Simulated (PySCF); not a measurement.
Gas-phase reaction: C2H2 (acetylene) + CH4 = C3H6 (cyclic)

Method: PySCF energies (xtb for GFN2) plus ideal-gas RRHO corrections (1 bar). 'Table' is the NASA 1993 thermochemical table (part measured, part estimated). † marks an energy on the PBE0/def2-TZVP geometry and frequencies; other levels use their own. MP2 and CCSD(T) freeze the core. All species are closed-shell singlets. MP2 isn't extrapolated to the basis-set limit; its ΔH°(298 K) is -119.8 kJ in def2-SVP and -108.1 kJ in def2-TZVPP. CCSD(T) isn't extrapolated to the basis-set limit; its ΔH°(298 K) is -113.2 kJ in def2-SVP and -101.0 kJ in def2-TZVPP. The harmonic model lacks anharmonicity and excited electronic states, which grow with temperature; levels with a mode under 35 cm⁻¹ are left out.

log10 K (1 bar standard state):

```csv
T (K),table,CCSD(T)/def2-SVP†,CCSD(T)/def2-TZVPP†,GFN2-xTB,MP2/def2-SVP†
600,0.7,1.9,0.8,5.7,2.5
1000,-2.9,-2.2,-2.8,0.1,-1.8
1200,-3.8,-3.2,-3.7,-1.3,-2.9
2000,-5.5,-5.1,-5.4,-4.0,-4.9
2500,-6.0,-5.6,-5.9,-4.8,-5.5
```
Ten kJ in ΔG° is worth 0.87 decades in K at 600 K and 0.21 at 2500 K.
